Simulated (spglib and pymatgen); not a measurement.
## Lu5Re2C7 structure problem

```
CELL_PARAMETERS angstrom
      3.95022    -7.07749     0.00000
      3.95022     7.07749     0.00000
      0.00000     0.00000     3.33040
ATOMIC_POSITIONS crystal
  Lu 0.33722 0.07816 0.50000
  Lu 0.66278 0.92184 0.50000
  Lu 0.07816 0.33722 0.50000
  Lu 0.92184 0.66278 0.50000
  Lu 0.50000 0.50000 0.00000
  Re 0.28415 0.71585 0.00000
  Re 0.71585 0.28415 0.00000
  C  0.17089 0.17089 0.00000
  C  0.82911 0.82911 0.00000
  C  0.00000 0.00000 0.00000
  C  0.37751 0.62249 0.50000
  C  0.62249 0.37751 0.50000
  C  0.50000 0.00000 0.00000
  C  0.00000 0.50000 0.00000
```

Question: Give it as an XYZ file.

Answer: 
```xyz
14
Lattice="3.9502 -7.0775 0.0000 3.9502 7.0775 0.0000 0.0000 0.0000 3.3304" Properties=species:S:1:pos:R:3 pbc="T T T"
Lu     1.6408    -1.8335     1.6652
Lu     6.2596     1.8335     1.6652
Lu     1.6408     1.8335     1.6652
Lu     6.2596    -1.8335     1.6652
Lu     3.9502     0.0000     0.0000
Re     3.9502     3.0554     0.0000
Re     3.9502    -3.0554     0.0000
C      1.3501     0.0000     0.0000
C      6.5503     0.0000     0.0000
C      0.0000     0.0000     0.0000
C      3.9502     1.7338     1.6652
C      3.9502    -1.7338     1.6652
C      1.9751    -3.5387     0.0000
C      1.9751     3.5387     0.0000
```

The structure is the DFT-relaxed one (GGA, GGA+U or r2SCAN) of Materials Project entry mp-1104880. (spglib and pymatgen; tolerance 0.01 Å.)
